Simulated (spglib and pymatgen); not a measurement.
# SmInPd: a form to analyse

A powder of SmInPd is hexagonal.

Simulated powder pattern, Cu Kα, λ = 1.54184 Å (kinematic, ideal powder, no thermal factors, no anomalous dispersion; the 18 strongest lines at most, above 1 %, up to 2θ = 90°):

```json
[
 {"2θ (°)": "26.50", "I/Imax (%)": "6.6"},
 {"2θ (°)": "32.56", "I/Imax (%)": "100"},
 {"2θ (°)": "35.26", "I/Imax (%)": "94"},
 {"2θ (°)": "35.31", "I/Imax (%)": "51"},
 {"2θ (°)": "40.22", "I/Imax (%)": "38"},
 {"2θ (°)": "42.46", "I/Imax (%)": "24"},
 {"2θ (°)": "46.64", "I/Imax (%)": "24"},
 {"2θ (°)": "48.82", "I/Imax (%)": "14"},
 {"2θ (°)": "54.55", "I/Imax (%)": "17"},
 {"2θ (°)": "59.82", "I/Imax (%)": "22"},
 {"2θ (°)": "63.25", "I/Imax (%)": "19"},
 {"2θ (°)": "65.01", "I/Imax (%)": "32"},
 {"2θ (°)": "68.29", "I/Imax (%)": "5.5"},
 {"2θ (°)": "69.82", "I/Imax (%)": "9.2"},
 {"2θ (°)": "74.65", "I/Imax (%)": "9.4"},
 {"2θ (°)": "77.53", "I/Imax (%)": "7.9"},
 {"2θ (°)": "79.06", "I/Imax (%)": "8.6"},
 {"2θ (°)": "83.85", "I/Imax (%)": "6.7"}
]
```

Q: Assign Miller indices and find the cell.

A: Centring P, a = b = 7.7663 Å, c = 3.8949 Å, α = β = 90.00°, γ = 120.00°. Lines: 26.50° (2 0 -2 0), 32.56° (1 1 -2 1), 35.26° (2 0 -2 1), 35.31° (2 1 -3 0), 40.22° (3 0 -3 0), 42.46° (2 1 -3 1), 46.64° (0002), 48.82° (3 1 -4 0), 54.55° (3 1 -4 1), 59.82° (2 1 -3 2), 63.25° (3 0 -3 2), 65.01° (3 2 -5 1), 68.29° (4 1 -5 1), 69.82° (3 1 -4 2), 74.65° (5 0 -5 1), 77.53° (1 1 -2 3), 79.06° (2 0 -2 3), 83.85° (5 1 -6 1). The structure behind the pattern has space group P-62m (No. 189); the lines alone need not fix it.

Structure: Materials Project mp-982004, relaxed with DFT. Worked out with spglib and pymatgen to 0.01 Å.
